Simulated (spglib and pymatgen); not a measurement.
```
CELL_PARAMETERS angstrom
      3.61517    -4.76642     0.00000
      3.61517     4.76642     0.00000
     -0.04543     0.00000     3.58840
ATOMIC_POSITIONS crystal
  Sr 0.00000 0.50000 0.00000
  Sr 0.50000 0.00000 0.00000
  Ag 0.00000 0.00000 0.50000
  Ag 0.50000 0.50000 0.50000
  O  0.28354 0.71646 0.50000
  O  0.71646 0.28354 0.50000
  O  0.74907 0.74907 0.78224
  O  0.25093 0.25093 0.21776
```

Convert this structure to an XYZ file.


```xyz
8
Lattice="3.6152 -4.7664 0.0000 3.6152 4.7664 0.0000 -0.0454 0.0000 3.5884" Properties=species:S:1:pos:R:3 pbc="T T T"
Sr     1.8076     2.3832     0.0000
Sr     1.8076    -2.3832     0.0000
Ag    -0.0227     0.0000     1.7942
Ag     3.5925     0.0000     1.7942
O      3.5925     2.0635     1.7942
O      3.5925    -2.0635     1.7942
O      5.3805     0.0000     2.8070
O      1.8044     0.0000     0.7814
```

Structure: Materials Project mp-997086, relaxed with DFT. (spglib and pymatgen; tolerance 0.01 Å.)
